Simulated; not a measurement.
A user runs the unnamed code on K2LiMn2O4 (C2, 18 atoms in the cell) and asks whether the run is sound. The aim is a self-consistent single point with DFT, PBEsol, plane waves, default PAW files made with PBE.

Cell that was meant: a = 6.4634 Å, b = 6.4634 Å, c = 6.6518 Å, α = 93.18°, β = 93.18°, γ = 94.13°.

Part of the input:

Input for the unnamed code:
```yaml
    - { symbol: O, position_ang: [6.07599448, -0.18209275, 0.03891697] }
    - { symbol: O, position_ang: [2.55206169, 0.14395170, 3.53919040] }
    - { symbol: O, position_ang: [5.71203631, 0.14395170, 3.09061760] }
basis:
  ecutrho_ratio: 2
kpoints:
  mp_grid: { grid: [2, 2, 2] }
hamiltonian:
```

Output (repeated stretches shortened):

```
WARN basis.ecutwfc = 420 eV, the default
WARN basis.ecutrho_ratio = 2 (ecutrho = 840 eV) is below the records' recommended cutoff
   [... lines left out ...]
PAW frozen core: O, regenerated for the run's functional, and the local potential with it
Initial density: superposition of atomic densities (chi_scale 0.1, normalization cell, long waves kept (reshape's long-wave potential 0.12 eV rms))
Starting moments: Σ|m| = 16 μB on 4 of 18 sites
Initial wavefunctions: pseudopotential atomic-orbital guess
Eigensolver: davidson
Functional: x = pbesol(κ = 0.804, μ = 0.12345679012345678), c = pbesol(β = 0.046)
SCF iter   1: F=—  HF=-26440.369629 eV  |F-HF|=—  |Δ(HF+E_count)|=         —  Δρ=7.66e-2 (↑7.66e-2 ↓5.35e-2)  dr2=3.33e1  dr2_m=2.19e0  M=17.891 μB ∫|m|=17.949 μB  β_m=0.30  ethr=3.10e-3  ⟨swp⟩=6.0  Hψ=4509  notcnv=0  defer=38
Mixer restart at iter 1: flushing history
all-band conjugate gradients solve this SCF's bands
preconditioner: auto → Kerker (q_TF=auto, 2.464 Å⁻¹)
   [... lines left out ...]
SCF iter  14: F=—  HF=-26437.536779 eV  |F-HF|=—  |Δ(HF+E_count)|=   6.12e-8  Δρ=2.68e-6 (↑2.68e-6 ↓2.22e-6)  dr2=4.72e-8  dr2_m=2.01e-9  M=18.000 μB ∫|m|=18.100 μB  β_m=0.88  ethr=1.63e-10  ⟨swp⟩=2.4  Hψ=1832  notcnv=0  defer=147
SCF iter  15: F=-26437.536779 eV  HF=-26437.536779 eV  |F-HF|=9.46e-11  |Δ(HF+E_count)|=   7.55e-9  Δρ=5.72e-7 (↑4.30e-7 ↓5.72e-7)  dr2=2.77e-9  dr2_m=2.46e-10  M=18.000 μB ∫|m|=18.100 μB  ethr=3.15e-11  ⟨swp⟩=10.1  Hψ=5544  notcnv=0
SCF 1 converged in 15 iterations: F = -26437.536779 eV  dr2 = 2.77e-9
WARN: an SCF from ferrimagnetic starting moments (0.00, 0.00, 0.00, 0.00, 0.00, 0.00, -4.00, -4.00, 4.21, 4.21, 0.00, 0.00, 0.00, 0.00, 0.00, 0.00, 0.00, 0.00 …
   [... lines left out ...]
Absolute magnetization: 18.1104 μB (∫|ρ↑−ρ↓|, with the PAW one-centre terms)
Free energy (F): -26437.536779 eV
Fermi energy:    7.292291 eV
   [... lines left out ...]
  P = ⅓ Tr σ = -5.2281 GPa (-52.281 kbar)
  The stress holds the Pulay correction, which leaves out the density cutoff's part. Without it, at fixed plane waves, as pw.x and ABINIT print it …
settings of this run that can trade accuracy for cost: basis.ecutrho_ratio < 4. Do not mix this run's numbers with those of runs without the same settings …
```

### Question
Is this run sound? If not, what is wrong?

### Answer
The run is not sound. The fault is a density cutoff or grid that is too coarse. The charge density holds wave vectors up to twice those of the orbitals (four times the energy cutoff), and augmentation charges need more still. To fix it, restore the density cutoff. The run converged in 15 iterations without an error; against the sound input the free energy falls by 2.5 meV/atom, the pressure goes from -5.56 to -5.23 GPa, the largest force hardly changes (0.832 to 0.833 eV/Å) and the size of the net moment stays at 1.00 μB/atom. The full log also holds (shortened here): “WARN basis.ecutrho_ratio = 2 (ecutrho = 840 eV) is below the records' recommended cutoff”. At a fixed set of plane waves, without the program's Pulay estimate, the pressure is -5.62 GPa against -5.94 GPa.

An input that runs soundly differs in these lines (not the only fix; some lines may just follow from the change or write a value another way):
```diff
-basis:
-  ecutrho_ratio: 2
```

With that input, the run converged in 15 iterations: free energy E − TS (on the zero of these files) -26437.4917 eV; pressure -5.56 GPa; largest force (vector length) 0.832 eV/Å; size of the cell's spin moment 18.00 μB (DFT, PBEsol, plane waves, default PAW files made with PBE).

On the sound input: the starting cell comes from a database of computed structures (which also holds hypothetical and non-ambient phases and stackings), without a prior relaxation at this level. The magnetic order is the one reached from the typed start; others were not searched systematically. The program warned that, by what it read of turns of the moments, another magnetic order lies lower. With a pressure of about -6 GPa the cell is away from its equilibrium volume at this level. The unnamed code's pressure includes its estimate of the finite-basis (Pulay) stress.
